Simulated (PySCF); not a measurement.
Gas-phase reaction: 3 SiH3I + 2 O → SiHI3 + 2 H3SiOH

Energies from PySCF (xtb for GFN2), thermal terms from the rigid-rotor harmonic-oscillator model, ideal gas at 1 bar. † marks an energy on the PBE0/def2-TZVP geometry and frequencies; other levels use their own. MP2 freezes the core. Open shells (unrestricted): O (multiplicity 3); the rest are closed-shell singlets. GFN2 has no spin-polarisation term. Spin-orbit splitting is ignored; it lowers the true energy and changes the entropy of O. I: scalar-relativistic def2 core potential, no spin-orbit coupling. H3SiOH: computed as isolated molecules; such fragments, hydroxides, amides, oligomers or adducts are transient or little studied in the gas. MP2 isn't extrapolated to the basis-set limit.

| level | ΔH°(298 K), kJ |
|---|---|
| BLYP/def2-TZVP† | (withheld) |
| GFN2-xTB | -1744 |
| M06-2X/def2-TZVP† | (withheld) |
| MP2/def2-TZVPP† | -1174 |
| PBE/def2-TZVP† | -1145 |
| PBE0/def2-SVP† | (withheld) |
| PBE0/def2-TZVP | (withheld) |
| LDA/def2-TZVP† | -1355 |

Task: What belongs in the gaps?

Result: 
- BLYP/def2-TZVP†, ΔH°(298 K), kJ: -1096
- M06-2X/def2-TZVP†, ΔH°(298 K), kJ: -1123
- PBE0/def2-SVP†, ΔH°(298 K), kJ: -1046
- PBE0/def2-TZVP, ΔH°(298 K), kJ: -1083
